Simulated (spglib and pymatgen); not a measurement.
```
ErMgTl
1.0
    7.44994     0.00000     0.00000
   -3.72497     6.45184     0.00000
    0.00000     0.00000     4.60449
Er Mg Tl
3 3 3
Direct
  0.56844   0.00000   0.00000
  0.43156   0.43156   0.00000
  0.00000   0.56844   0.00000
  0.24313   0.00000   0.50000
  0.75687   0.75687   0.50000
  0.00000   0.24313   0.50000
  0.33333   0.66667   0.50000
  0.66667   0.33333   0.50000
  0.00000   0.00000   0.00000
```

Question: Give the reciprocal lattice vectors (with 2π) and the volume of the Brillouin zone.

Answer: rows in 1/Å:
```
0.8434  0.4869  0.0000
0.0000  0.9739  0.0000
0.0000  0.0000  1.3646
```

Zone volume 1.121 Å⁻³.

Question: How many irreducible k-points remain of a Γ-centred 6×6×8 mesh, with time reversal?

Answer: 35 of 288.

Structure: Materials Project mp-1205770, relaxed with DFT. Analysis: spglib and pymatgen, 0.01 Å.
